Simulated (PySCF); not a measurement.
Gas-phase reaction: 3 BCl₂NH₂ → 3 BHCl₂ + NH₃ + 2 N

Method: PySCF energies plus ideal-gas RRHO corrections (1 bar). † marks an energy on the PBE0/def2-TZVP geometry and frequencies; other levels use their own. MP2 freezes the core. 6-31G* has spherical d functions here. Open shells (unrestricted): N (multiplicity 4); the rest are closed-shell singlets. B3LYP is the form with VWN-RPA correlation. BCl₂NH₂: computed as isolated molecules; such fragments, hydroxides, amides, oligomers or adducts are transient or little studied in the gas. MP2 isn't extrapolated to the basis-set limit.

| level | ΔH°(298 K), kJ |
|---|---|
| B3LYP/6-31G* | 1339 |
| B3LYP/def2-TZVP† | 1368 |
| BLYP/def2-TZVP† | 1377 |
| HF/def2-TZVP† | 841 |
| M06-2X/def2-TZVP† | 1394 |
| MP2/def2-SVP† | [?] |
| PBE0/def2-QZVP† | [?] |
| PBE0/def2-SVP† | [?] |
| PBE0/def2-TZVP | 1401 |
| r2SCAN/def2-TZVP† | 1378 |
| ωB97M-V/def2-TZVP† | [?] |

Some entries are withheld; supply them.


- MP2/def2-SVP†, ΔH°(298 K), kJ: 1336
- PBE0/def2-QZVP†, ΔH°(298 K), kJ: 1407
- PBE0/def2-SVP†, ΔH°(298 K), kJ: 1438
- ωB97M-V/def2-TZVP†, ΔH°(298 K), kJ: 1404
